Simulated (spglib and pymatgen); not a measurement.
Space group P6₃/mmc (No. 194); a = b = 4.846 Å, c = 7.838 Å, α = β = 90.00°, γ = 120.00°

```csv
atom,site,symmetry,x,y,z
Ti,4f,3m.,0.3333,0.6667,0.0603
Fe,6h,mm2,0.3379,0.1690,0.2500
Fe,2a,-3m.,0.0000,0.0000,0.0000
```

In the conventional cell, repeated periodically, the Ti atom at (0.3333, 0.6667, 0.0603) of the first cell is replaced by Sc; no atom relaxes.

Q: Give the symmetry of the changed crystal and its independent sites.

A: Trigonal, point group 3m (order 6, from 24), Pearson symbol hP12. (No energy is implied.) Sites in one of the equivalent settings:

Space group P3m1 (No. 156); a = b = 4.846 Å, c = 7.838 Å, α = β = 90.00°, γ = 120.00°

```tsv
atom	site	symmetry	x	y	z
Ti	1c	3m.	0.6667	0.3333	0.9397
Sc	1b	3m.	0.3333	0.6667	0.0603
Ti	1b	3m.	0.3333	0.6667	0.4397
Ti	1c	3m.	0.6667	0.3333	0.5603
Fe	3d	.m.	0.3379	0.1690	0.2500
Fe	3d	.m.	0.1690	0.3379	0.7500
Fe	1a	3m.	0.0000	0.0000	0.0000
Fe	1a	3m.	0.0000	0.0000	0.5000
```

Coordinates from mp-2454 of the Materials Project (computed, not measured). By spglib and pymatgen, symprec 0.01 Å.
